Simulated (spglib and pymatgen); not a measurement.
```
CELL_PARAMETERS angstrom
      0.00000     5.33567     5.33567
      5.33567     0.00000     5.33567
      5.33567     5.33567     0.00000
ATOMIC_POSITIONS crystal
  Cs 0.75000 0.75000 0.75000
  Cs 0.25000 0.25000 0.25000
  Li 0.50000 0.50000 0.50000
  Gd 0.00000 0.00000 0.00000
  Cl 0.74892 0.25108 0.25108
  Cl 0.25108 0.74892 0.74892
  Cl 0.25108 0.74892 0.25108
  Cl 0.74892 0.25108 0.74892
  Cl 0.25108 0.25108 0.74892
  Cl 0.74892 0.74892 0.25108
```

Question: Write the same structure as an XYZ file.

Answer: 
```xyz
10
Lattice="0.0000 5.3357 5.3357 5.3357 0.0000 5.3357 5.3357 5.3357 0.0000" Properties=species:S:1:pos:R:3 pbc="T T T"
Cs     8.0035     8.0035     8.0035
Cs     2.6678     2.6678     2.6678
Li     5.3357     5.3357     5.3357
Gd     0.0000     0.0000     0.0000
Cl     2.6794     5.3357     5.3357
Cl     7.9920     5.3357     5.3357
Cl     5.3357     2.6794     5.3357
Cl     5.3357     7.9920     5.3357
Cl     5.3357     5.3357     2.6794
Cl     5.3357     5.3357     7.9920
```

Coordinates from mp-1112624 of the Materials Project (computed, not measured). (spglib and pymatgen; tolerance 0.01 Å.)
